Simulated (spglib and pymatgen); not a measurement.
Space group Pnma (No. 62); a = 8.1772 Å, b = 16.4053 Å, c = 4.1593 Å, α = β = γ = 90.00°

| atom | site | symmetry | x | y | z |
|---|---|---|---|---|---|
| La | 8d | 1 | 0.1298 | 0.1117 | 0.2178 |
| S | 8d | 1 | 0.1254 | 0.5672 | 0.2385 |
| S | 4c | .m. | 0.3937 | 0.2500 | 0.1408 |
| S | 4c | .m. | 0.0986 | 0.2500 | 0.6609 |

Decompose the zone-centre vibrations into irreducible representations and say which are IR or Raman active.

Point group mmm, 24 atoms in the primitive cell, 72 modes. Γ = 10Ag + 8B1g + 10B2g + 8B3g + 8Au + 10B1u + 8B2u + 10B3u. Acoustic: B1u + B2u + B3u. IR active: 9B1u + 7B2u + 9B3u. Raman active: 10Ag + 8B1g + 10B2g + 8B3g. Silent: 8Au. (Labels as in phonopy's character tables, standard setting.)

Coordinates from mp-1508 of the Materials Project (computed, not measured). (spglib and pymatgen; tolerance 0.01 Å.)
